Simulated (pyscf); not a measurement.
**HSe–GeH₂–SeH, singlet**

Gas-phase minimum from PySCF at ωB97X-D3(BJ)/def2-SVP, one conformer. 

```
Ge
H 1 1.5334
H 1 1.5334 2 111.45
Se 1 2.3358 2 112.13 3 117.55
H 4 1.4661 1 92.69 2 63.51
Se 1 2.3359 2 105.14 3 -121.72
H 6 1.4661 1 92.69 2 -175.16
```

Properties at ωB97X-D3(BJ)/def2-SVP:

```json
{
 "harmonic_wavenumbers_unscaled": "82, 158, 190, 288, 330, 428, 586, 668, 756, 786, 878, 2195, 2201, 2503, 2503 cm⁻¹",
 "zero_point_energy": "20.8 kcal/mol",
 "rotational_symmetry_number": "2",
 "Entropy of this conformer at 298 K and 1 atm, rigid rotor and harmonic oscillator, modes under 100 cm⁻¹ raised to 100": "348.2 J/(mol K)",
 "dipole_moment": "0.29 D"
}
```

Single-point totals, which compare only within one level:

```tsv
level	total energy (hartree)
ωB97X-D3(BJ)/def2-TZVP	-6882.39128
PBE/def2-TZVP	-6881.52075
r²SCAN/def2-TZVP	-6882.53356
B3LYP-D3(BJ)/def2-TZVP	-6882.69833
PBE0-D3(BJ)/def2-TZVP	-6881.74068
M06-2X/def2-TZVP	-6882.60802
ωB97M-D3(BJ)/def2-TZVP	-6882.60266
```

Soft torsions are taken as harmonic, which can shift the entropy by several J/(mol K). Elements up to Kr have no core potential and no relativistic terms here.
